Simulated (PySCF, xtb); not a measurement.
(Z)-4-aminobut-2-enenitrile (C4H6N2), SMILES N#C/C=C\CN.

GFN2-xTB run with xtb 6.7.1 at its own geometry gives an orbital gap of 2.96 eV and a dipole moment of 2.88 D.

Geometry: B3LYP-D3(BJ)/def2-SVP. One conformer was computed; it need not be the lowest.

Question: What does PBE/def2-TZVP (PySCF) give? (Estimate from the structure and the level; the computed values follow.)

Answer: gap 3.53 eV (levels -5.98 and -2.45 eV), dipole 3.22 D.
